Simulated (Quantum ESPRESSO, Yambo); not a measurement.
# Quasiparticle gap of Sr2NCl at -1.5 % isotropic strain

Space group R-3m, hexagonal axes (No. 166); a = b = 3.7880 Å, c = 20.6063 Å, α = β = 90.00°, γ = 120.00°

```json
[
 {"atom": "N", "site": "3b", "symmetry": "-3m", "x": "0.0000", "y": "0.0000", "z": "0.5000"},
 {"atom": "Cl", "site": "3a", "symmetry": "-3m", "x": "0.0000", "y": "0.0000", "z": "0.0000"},
 {"atom": "Sr", "site": "6c", "symmetry": "3m", "x": "0.0000", "y": "0.0000", "z": "0.2312"}
]
```
(The calculation used a cell of 4 atoms; values per cell refer to that cell.)

The PBEsol cell relaxed from Materials Project entry mp-23033 was given an isotropic strain of -1.5 % on all lattice vectors, and the atoms were relaxed again.

Starting point: norm-conserving PBEsol (Quantum ESPRESSO, 84 Ry, scalar-relativistic). G0W0 in Yambo: 4×4×4 Γ-centred k mesh, 132 bands and a 7 Ry block in the screening, 132 bands in G with the Bruneval-Gonze terminator, plasmon pole fitted at 27.2 eV.

The PBEsol gap along the band path is 1.67 eV, the PBEsol gap between the mesh's edge points (F → F) is 1.67 eV and the G0W0 gap between the same points comes out as 2.80 eV.

```tsv
k point	band	E PBEsol (eV)	E QP (eV)	shift (eV)	Z
Γ	VB	-0.20	-0.72	-0.52	0.78
Γ	CB	2.28	2.76	0.48	0.83
L	VB	-0.08	-0.58	-0.50	0.78
L	CB	2.60	3.30	0.70	0.83
F	VB	0.00	-0.52	-0.52	0.78
F	CB	1.67	2.28	0.62	0.84
```

Energies count from the PBEsol valence-band maximum.

Convergence of the G0W0 settings was not tested.
